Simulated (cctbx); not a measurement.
**Diagnosing a refinement**

Cell a = 14.7780 Å, b = 14.9360 Å, c = 8.7560 Å, α = 90.00°, β = 107.89°, γ = 90.00°; space group C2/c (no. 15). The compound is K4Si2Ge2S9O.

Simulated single-crystal data (cctbx): Mo Kα, λ = 0.71073 Å, to d = 0.8 Å, 70 % of the full sphere, strongest reflection 5000 counts, noise from counting, a 3 % proportional error and a noise floor of 15 counts (s.d.); no absorption.

An anisotropic refinement with weights 1/σ² prints:

```text
Rint 0.095, 1864 unique reflections to 0.80 A
cycle     R1     wR2    GooF  max shift (A)
   1  0.0769  0.1404   1.598   0.01002
   2  0.0747  0.1355   1.542   0.00000
final R1 0.0747 wR2 0.1355 GooF 1.542  parameters 77  data/parameter 24.2
atom        x        y        z      Ueq    occ   su(xyz)  su(Uiso or U11)
Ge1    0.43290  0.70591  0.89573   0.0034  1.000  0.00015  0.0005
K1     0.13407  0.94039  0.61038   0.0056  1.000  0.00030  0.0011
K2     0.66423  0.12689  0.89040   0.0057  1.000  0.00029  0.0011
S1     0.50000  0.03668  0.25000   0.0037  1.000  0.00027  0.0018
S2     0.67972  0.21208  0.27179   0.0034  1.000  0.00032  0.0013
S3     0.71081  0.04712  0.56445   0.0052  1.000  0.00033  0.0013
S4     0.45842  0.78541  0.44680   0.0048  1.000  0.00033  0.0013
S5     0.12078  0.88198  0.96456   0.0031  1.000  0.00032  0.0012  NPD
Si1    0.60248  0.12492  0.40925   0.0020  1.000  0.00036  0.0014
difference map: max 18.43 min -2.05 rms 0.61
Q1    0.0000  0.1120  0.7500    4   18.44  2.31 A from Ge1
Q2    0.0382  0.3860  0.7367    8    2.02  1.31 A from S1
Q3    0.1608  0.4005  0.0872    8    1.97  1.13 A from S3
Q4    0.0633  0.1897  0.2400    8    1.87  2.12 A from S4
Q5    0.0627  0.2829  0.0670    8    1.77  0.30 A from S4
Q6    0.0440  0.4340  0.6700    8    1.76  1.18 A from S1
```

Q: Accept it or mend it, and why?

Mend it. The fault: an atom left out, O at (1/2, 0.3896, 1/4). Against the right model at the same level, R1 goes from 0.0451 to 0.0747 and GooF from 0.93 to 1.54, the top difference peak, 18.4 e/Å³, lies 2.31 Å from Ge1 and S5 goes non-positive-definite. Q1 is the missing atom. With scattering power missing, scale and phases suffer, so peaks may also grow on the heavy atoms.

The compound is K4Si2Ge2S9O. The right model at the same level gives:

```text
Rint 0.095, 1864 unique reflections to 0.80 A
cycle     R1     wR2    GooF  max shift (A)
   1  0.0458  0.0826   0.941   0.00240
   2  0.0451  0.0813   0.926   0.00000
final R1 0.0451 wR2 0.0813 GooF 0.926  parameters 82  data/parameter 22.7
atom        x        y        z      Ueq    occ   su(xyz)  su(Uiso or U11)
Ge1    0.43271  0.70589  0.89600   0.0040  1.000  0.00009  0.0003
K1     0.13398  0.94027  0.61032   0.0049  1.000  0.00018  0.0007
K2     0.66425  0.12683  0.89017   0.0047  1.000  0.00017  0.0007
S1     0.50000  0.03733  0.25000   0.0042  1.000  0.00016  0.0011
S2     0.67976  0.21190  0.27217   0.0042  1.000  0.00019  0.0008
S3     0.71092  0.04713  0.56479   0.0041  1.000  0.00019  0.0008
S4     0.45824  0.78536  0.44717   0.0052  1.000  0.00020  0.0008
S5     0.12031  0.88160  0.96446   0.0042  1.000  0.00020  0.0008
Si1    0.60224  0.12536  0.40941   0.0038  1.000  0.00023  0.0009
O1     0.50000  0.38835  0.25000   0.0060  1.000  0.00046  0.0036
difference map: max 2.08 min -1.95 rms 0.49
Q1    0.0632  0.1878  0.2414    8    2.13  2.14 A from S5
Q2    0.0000  0.4874  0.2500    4    2.08  0.75 A from S1
Q3    0.0489  0.3901  0.7531    8    1.88  1.30 A from S1
Q4    0.1595  0.4026  0.0984    8    1.82  1.17 A from S3
Q5    0.2419  0.0016  0.3430    8    1.77  1.15 A from S3
Q6    0.0923  0.0110  0.2671    8    1.76  1.82 A from K1
```

Isotropic U is held between 0.0001 and 1 Å² by the program, and listed peak heights are interpolated, so they can pass the grid's maximum.

This is a model crystal, built by substitution and not relaxed, with assumed displacement parameters.

Run times and hardware (cctbx, K4Si2Ge2S9O), all on 1 thread of Arm Neoverse N1, shared host:

| run | wall time |
| --- | --- |
| refinement | 0.56 s |
| refinement (altered settings) | 0.57 s |

[Middle refinement cycles are left out of these outputs.]

[Logs are printed without paths, hosts, clocks, repeated set-up lines and the standing remarks that a program may print on its own settings, such as how far it seeks lower states.]
